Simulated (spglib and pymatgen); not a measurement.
# Nd(MnGe)$_{6}$ in P6/mmm

Space group P6/mmm (No. 191); a = 5.227 Å, b = 5.227 Å, c = 8.178 Å, α = 90.00°, β = 90.00°, γ = 120.00°

```json
[
 {"atom": "Nd", "site": "1a", "symmetry": "6/mmm", "x": "0.0000", "y": "0.0000", "z": "0.0000"},
 {"atom": "Mn", "site": "6i", "symmetry": "2mm", "x": "0.5000", "y": "0.5000", "z": "0.2523"},
 {"atom": "Ge", "site": "2c", "symmetry": "-6m2", "x": "0.3333", "y": "0.6667", "z": "0.0000"},
 {"atom": "Ge", "site": "2d", "symmetry": "-6m2", "x": "0.3333", "y": "0.6667", "z": "0.5000"},
 {"atom": "Ge", "site": "2e", "symmetry": "6mm", "x": "0.0000", "y": "0.0000", "z": "0.3476"}
]
```

**Question.** List all atoms of the conventional cell.

**Answer.** 13 atoms, in fractional coordinates:

```json
[
 {"atom": "Nd", "x": "0.0000", "y": "0.0000", "z": "0.0000"},
 {"atom": "Mn", "x": "0.0000", "y": "0.5000", "z": "0.2523"},
 {"atom": "Mn", "x": "0.0000", "y": "0.5000", "z": "0.7477"},
 {"atom": "Mn", "x": "0.5000", "y": "0.0000", "z": "0.2523"},
 {"atom": "Mn", "x": "0.5000", "y": "0.0000", "z": "0.7477"},
 {"atom": "Mn", "x": "0.5000", "y": "0.5000", "z": "0.2523"},
 {"atom": "Mn", "x": "0.5000", "y": "0.5000", "z": "0.7477"},
 {"atom": "Ge", "x": "0.3333", "y": "0.6667", "z": "0.0000"},
 {"atom": "Ge", "x": "0.6667", "y": "0.3333", "z": "0.0000"},
 {"atom": "Ge", "x": "0.3333", "y": "0.6667", "z": "0.5000"},
 {"atom": "Ge", "x": "0.6667", "y": "0.3333", "z": "0.5000"},
 {"atom": "Ge", "x": "0.0000", "y": "0.0000", "z": "0.3476"},
 {"atom": "Ge", "x": "0.0000", "y": "0.0000", "z": "0.6524"}
]
```

Coordinates from mp-1104674 of the Materials Project (computed, not measured). Worked out with spglib and pymatgen to 0.01 Å.
